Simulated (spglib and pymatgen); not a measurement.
# LaNi2B2C: one structure

A powder of LaNi2B2C is tetragonal.

Simulated powder pattern, Cu Kα, λ = 1.54184 Å (kinematic, ideal powder, no thermal factors, no anomalous dispersion; the 18 strongest lines at most, above 1 %, up to 2θ = 90°):

```tsv
2θ (°)	I/Imax (%)
25.26	51
36.32	31
36.61	27
38.36	100
48.17	29
52.52	8.5
55.15	13
61.79	13
61.99	22
67.07	20
70.49	8.8
71.79	2.8
74.01	6.2
76.21	2.6
77.83	3.1
81.97	3.0
82.15	9.6
83.22	19
```

Q: Index the lines and give the lattice centring and cell parameters.

A: Centring I, a = b = 3.7784 Å, c = 9.8184 Å, α = β = γ = 90.00°. Lines: 25.26° (101), 36.32° (103), 36.61° (004), 38.36° (112), 48.17° (200), 52.52° (105), 55.15° (211), 61.79° (213), 61.99° (204), 67.07° (116), 70.49° (220), 71.79° (107), 74.01° (215), 76.21° (301), 77.83° (008), 81.97° (303), 82.15° (224), 83.22° (312). The structure behind the pattern has space group I4/mmm (No. 139); the lines alone need not fix it.

Coordinates from mp-568083 of the Materials Project (computed, not measured). Worked out with spglib and pymatgen to 0.01 Å.
